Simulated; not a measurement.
Output of an unnamed-code run (abridged):

```
WARN dft: RAYON_NUM_THREADS=1 ignored (pool sized by the plan → 1); use --threads N
Pseudopotentials: kind: paw
Pseudopotential: Al, paw, valence charge 3
Pseudopotential: Ni, paw, valence charge 18
Crystal: 2 atoms, lattice volume = 23.262 Å³
Basis set: ecut = 420.4159175005146 eV, 475 PW (Γ), exchange–correlation on 40×40×48 points (8 copies of the dense FFT grid, shifted against one another)
Bands: 15, of which v1, the nominal top of the filled ones, is band 11 counted from 1 (10 counted from 0)
Symmetry: 4 space group operations
Space group: Cmm2 (ITA 35), of the structure as read, at distance tolerance 2.9e-5 Å
k-points: 258 of 1584 (time reversal used)
PAW frozen core: Al, regenerated for the run's functional, and the local potential with it
PAW frozen core: Ni, regenerated for the run's functional, and the local potential with it
Initial density: superposition of atomic densities (chi_scale 0.1, normalization cell, long waves kept (reshape's long-wave potential 0.00 eV rms))
Initial wavefunctions: pseudopotential atomic-orbital guess
Eigensolver: davidson
Functional: x = pbesol(κ = 0.804, μ = 0.12345679012345678), c = pbesol(β = 0.046)
SCF iter   1: F=—  HF=-6331.174149 eV  |F-HF|=—  |Δ(HF+E_count)|=         —  Δρ=7.37e-2  dr2=1.32e0  ethr=3.10e-3  ⟨swp⟩=4.1  Hψ=17236  notcnv=0
all-band conjugate gradients solve this SCF's bands
preconditioner: auto → none
SCF iter   2: F=—  HF=-6331.029632 eV  |F-HF|=—  |Δ(HF+E_count)|=   1.45e-1  Δρ=5.65e-2  dr2=8.24e-1  ethr=3.10e-3  ⟨swp⟩=2.0  Hψ=6948  notcnv=0  defer=102
SCF iter   3: F=—  HF=-6330.839800 eV  |F-HF|=—  |Δ(HF+E_count)|=   1.90e-1  Δρ=1.92e-2  dr2=8.00e-2  ethr=3.10e-3  ⟨swp⟩=2.0  Hψ=4881  notcnv=0  defer=102
SCF iter   4: F=—  HF=-6330.826355 eV  |F-HF|=—  |Δ(HF+E_count)|=   1.34e-2  Δρ=5.55e-3  dr2=4.01e-3  ethr=3.81e-4  ⟨swp⟩=2.1  Hψ=6888  notcnv=0  defer=101
SCF iter   5: F=—  HF=-6330.826088 eV  |F-HF|=—  |Δ(HF+E_count)|=   2.67e-4  Δρ=5.15e-4  dr2=3.38e-5  ethr=1.91e-5  ⟨swp⟩=2.4  Hψ=5233  notcnv=0  defer=99
SCF iter   6: F=—  HF=-6330.826072 eV  |F-HF|=—  |Δ(HF+E_count)|=   1.62e-5  Δρ=1.17e-4  dr2=3.54e-6  ethr=1.61e-7  ⟨swp⟩=2.0  Hψ=6497  notcnv=0  defer=99
SCF iter   7: F=—  HF=-6330.826070 eV  |F-HF|=—  |Δ(HF+E_count)|=   1.17e-6  Δρ=3.09e-5  dr2=1.99e-7  ethr=1.69e-8  ⟨swp⟩=2.0  Hψ=5330  notcnv=0  defer=99
SCF iter   8: F=-6330.826070 eV  HF=-6330.826070 eV  |F-HF|=1.36e-9  |Δ(HF+E_count)|=   2.30e-8  Δρ=2.53e-6  dr2=1.03e-9  ethr=4.76e-10  ⟨swp⟩=6.1  Hψ=15757  notcnv=0
SCF 1 converged in 8 iterations: F = -6330.826070 eV  dr2 = 1.03e-9
SCF converged after 8 iterations
Free energy (F): -6330.826070 eV
Harris-Foulkes:  -6330.826070 eV  (|F-HF|=1.36e-9)
Internal energy: -6330.822038 eV  (E = F + TS)
E sigma→0 (E₀):  -6330.824054 eV
Entropy (-TS):   -0.004032 eV (-2.016 meV/atom)
Fermi energy:    14.191465 eV
--- Per-component energies (eV) ---
  E_band       = -331.600132
  E_kinetic    = 369.428013
  E_local      = -3724.309377  (includes V_loc(G=0)·N_el)
  E_nonlocal   = -105.494068
  E_hartree    = 1955.181588
  E_xc         = -151.921104
  E_vxc        = -177.789941  (∫ρ·V_xc dr)
  E_paw        = -2080.660688  (= ΣΔE_a)
  E_vpaw       = -603.796438  (= ΣTr[D̂ρ^β])
  E_aug_tail   = 0.000932  (compensation charges beyond the density's cutoff)
  E_ewald      = -2593.263763
  E_core_change = 0.216428  (= ΣΔE_core)
  E_smearing   = -0.004032  (= −TS)
  E_closure    = 0.000000  (closes the sum)
  Σ components = -6330.826070   (vs F -6330.826070, Δ=0.00e0)
--- Forces (eV/Å), atoms counted from 1 ---
  atom   1  Al     0.00000000     0.00000000    -0.33243678
  atom   2  Ni     0.00000000     0.00000000     0.33243764
  max |Σ_I F_I| component: 8.63e-7 eV/Å
--- Stress (GPa, compression-positive) ---
        5.360827       0.000000       0.000000
        0.000000       3.758528       0.000000
        0.000000       0.000000      -2.719064
  P = ⅓ Tr σ = 2.1334 GPa (21.334 kbar)
  The stress holds the Pulay correction. Without it, at fixed plane waves, as pw.x and ABINIT print it: P = 2.0893 GPa
--- Band table (eV; the first three rows and the last of 258) ---
  k-point 0: bands = ["-88.8532", "-49.4301", "-49.3861", "-49.3814", "2.8465", "10.7273", "10.8763", "12.5400", "12.5605", "12.8610", "17.1523", "21.2754", "21.3188", "21.4048", "22.8725"]
  k-point 1: bands = ["-88.8531", "-49.4309", "-49.3861", "-49.3814", "2.9791", "10.6647", "10.9004", "12.5012", "12.5222", "12.8644", "16.2481", "21.4425", "21.4847", "22.4767", "22.8540"]
  k-point 2: bands = ["-88.8530", "-49.4330", "-49.3859", "-49.3813", "3.3738", "10.3996", "10.9662", "12.4004", "12.4226", "12.8736", "14.7667", "21.9270", "21.9664", "22.8018", "24.4475"]
  k-point 257: bands = ["-88.8466", "-49.4324", "-49.4222", "-49.4182", "9.9570", "10.0096", "10.0396", "12.9587", "13.3859", "16.0330", "16.0431", "16.1590", "18.1951", "18.5774", "18.6725"]
```

The structure:

```
CELL_PARAMETERS angstrom
      1.93288    -1.94733     0.00000
      1.93288     1.94733     0.00000
      0.00000     0.00000     3.09013
ATOMIC_POSITIONS crystal
  Al 0.00000 0.00000 0.01618
  Ni 0.50000 0.50000 0.50000
```

### Question
Write an input that gives this output.

### Answer
Other spellings and defaults could give the same log, and not every line can be read from it. The input that was run (DFT, PBEsol, plane waves, PAW files made with PBE):

Input for the unnamed code:
```yaml
crystal:
  lattice:
    - [1.93287900, -1.94733000, 0.00000000]
    - [1.93287900, 1.94733000, 0.00000000]
    - [0.00000000, 0.00000000, 3.09013200]
  atoms:
    - { symbol: Al, position: [0.00000000, 0.00000000, 0.01618100] }
    - { symbol: Ni, position: [0.50000000, 0.50000000, 0.50000000] }
basis:
  ecutwfc: 30.9 Ry
kpoints:
  mp_grid: { grid: [12, 12, 11] }
hamiltonian:
  xc: pbesol
  pseudopotentials: { paw: { folder: ./paw }, kind: paw }
scf:
  occupations: { method: gaussian, width: 0.0073 Ry }
output:
  forces: true
  eigenvalues: true
  stress: true
```

The starting cell comes from a database of computed structures (which also holds hypothetical and non-ambient phases and stackings), without a prior relaxation at this level. Its lattice was rescaled by up to half a per cent. One atom was moved a little off its site on purpose. Spin polarisation is off. The unnamed code's pressure includes its estimate of the finite-basis (Pulay) stress.

The unnamed code is a first-principles code.
